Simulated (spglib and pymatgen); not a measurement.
**K2LuF5 in Pnma**

```cif
data_F20K8Lu4
_chemical_formula_sum 'K8 Lu4 F20'
_space_group_name_H-M_alt 'Pnma'
_space_group_IT_number 62
_space_group_name_Hall '-P 2ac 2n'
_cell_length_a 10.66341
_cell_length_b 7.05844
_cell_length_c 6.50064
_cell_angle_alpha 90.000
_cell_angle_beta 90.000
_cell_angle_gamma 90.000
loop_
_atom_site_label
_atom_site_type_symbol
_atom_site_symmetry_multiplicity
_atom_site_Wyckoff_symbol
_atom_site_fract_x
_atom_site_fract_y
_atom_site_fract_z
_atom_site_occupancy
K1 K 8 d 0.17073 0.00304 0.53809 1
Lu1 Lu 4 c 0.00253 0.25000 0.06378 1
F1 F 4 c 0.31093 0.25000 0.34418 1
F2 F 4 c 0.16527 0.25000 0.87696 1
F3 F 4 c 0.01398 0.25000 0.38929 1
F4 F 8 d 0.07259 0.53656 0.14802 1
```

**Question.** Describe the stacking of atomic layers parallel to (010) and the surface mesh of an ideal cut.

**Answer.** Surface mesh 6.501 Å × 10.663 Å, angle 90.0°, area 69.32 Å². The stacking repeats (up to a lateral shift) every 7.058 Å. Layers (atoms within 0.1 Å grouped), per mesh:

```
layer  height (Å)   atoms  formal charge  gap to next (Å)
-----  ----------  ------  -------------  ---------------
1            0.00  F6 Lu2              0             1.51
2            1.51      F2             -2             0.26
3            1.76      K4             +4             0.26
4            2.02      F2             -2             1.51
5            3.53  F6 Lu2              0             1.51
6            5.04      F2             -2             0.26
7            5.29      K4             +4             0.26
8            5.55      F2             -2             1.51
```

With formal charges K +1, Lu +3, F -1: the layers are charged, but a repeat unit that starts at layer 1 has no dipole, Tasker type II (non-polar for that cut).

The structure is the DFT-relaxed one (GGA, GGA+U or r2SCAN) of Materials Project entry mp-1211957. By spglib and pymatgen, symprec 0.01 Å.
